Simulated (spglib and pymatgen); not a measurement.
```cif
data_Ce12Te16
_chemical_formula_sum 'Ce12 Te16'
_space_group_name_H-M_alt 'I-43d'
_space_group_IT_number 220
_space_group_name_Hall 'I -4bd 2c 3'
_cell_length_a 9.68144
_cell_length_b 9.68144
_cell_length_c 9.68144
_cell_angle_alpha 90.000
_cell_angle_beta 90.000
_cell_angle_gamma 90.000
loop_
_atom_site_label
_atom_site_type_symbol
_atom_site_symmetry_multiplicity
_atom_site_Wyckoff_symbol
_atom_site_fract_x
_atom_site_fract_y
_atom_site_fract_z
_atom_site_occupancy
Ce1 Ce 12 a 0.00000 0.25000 0.37500 1
Te1 Te 16 c 0.07532 0.07532 0.07532 1
```

Task: How many optical modes are there at Γ, of which symmetry, and which show in IR and Raman spectra?

Result: Point group -43m, 14 atoms in the primitive cell, 42 modes. Γ = A1 + 2A2 + 3E + 5T1 + 6T2. Acoustic: T2. IR active: 5T2. Raman active: A1 + 3E + 5T2. Silent: 2A2 + 5T1. (Labels as in phonopy's character tables, standard setting.)

Coordinates from mp-22422 of the Materials Project (computed, not measured). By spglib and pymatgen, symprec 0.01 Å.
